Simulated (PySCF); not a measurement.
Gas-phase reaction: 2 (CH3)2Si + C2H6 = 2 (CH3)3Si

Method: PySCF energies plus ideal-gas RRHO corrections (1 bar). † marks an energy on the PBE0/def2-TZVP geometry and frequencies; other levels use their own. MP2 freezes the core. 6-31G* has spherical d functions here. Open shells (unrestricted): (CH3)3Si (multiplicity 2); the rest are closed-shell singlets. B3LYP is the form with VWN-RPA correlation. (CH3)2Si, (CH3)3Si: computed as isolated molecules; such fragments, hydroxides, amides, oligomers or adducts are transient or little studied in the gas. MP2 isn't extrapolated to the basis-set limit.

| level | ΔH°(298 K), kJ |
|---|---|
| B3LYP/6-31G* | … |
| B3LYP/def2-TZVP† | -142 |
| M06-2X/def2-TZVP† | -159 |
| MP2/def2-TZVPP† | … |
| PBE0/def2-SVP† | -176 |

Q: Fill in the missing entries.

A: 
- B3LYP/6-31G*, ΔH°(298 K), kJ: -130
- MP2/def2-TZVPP†, ΔH°(298 K), kJ: -181
